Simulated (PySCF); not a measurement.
SMILES F[Si](F)(F)CC[SiH3] (CAM-B3LYP/def2-SVP optimised geometry):

```
14

Si     0.570     0.028     0.000
C     -0.087    -0.877    -1.522
C     -1.625    -0.928    -1.612
Si    -2.201    -1.796    -3.125
F     -3.797    -1.850    -3.241
F     -1.656    -1.076    -4.449
F     -1.671    -3.307    -3.171
H      2.058     0.028     0.000
H      0.081    -0.642     1.239
H      0.081     1.436     0.000
H      0.326    -1.899    -1.521
H      0.330    -0.388    -2.418
H     -2.058    -1.436    -0.734
H     -2.057     0.087    -1.615
```

Computed with CAM-B3LYP/def2-TZVP in PySCF.

Problem. What are the frontier orbital energies and the dipole moment?

Solution. HOMO-2 -11.22 eV, HOMO-1 -11.16 eV, HOMO -10.13 eV, LUMO 1.07 eV, LUMO+1 1.75 eV; dipole moment 2.09 D.

On the same geometry PySCF with PBE/def2-TZVP gives HOMO-2 -8.41 eV, HOMO-1 -8.35 eV, HOMO -7.46 eV, LUMO -0.63 eV, LUMO+1 -0.06 eV; dipole moment 1.90 D.

Meta-Löwdin charges at CAM-B3LYP/def2-TZVP: Si1 0.52, C2 -0.43, C3 -0.49, Si4 1.67, F5 -0.49, F6 -0.49, F7 -0.49, H8 -0.10, H9 -0.10, H10 -0.10, H11 0.12, H12 0.12, H13 0.13, H14 0.13.
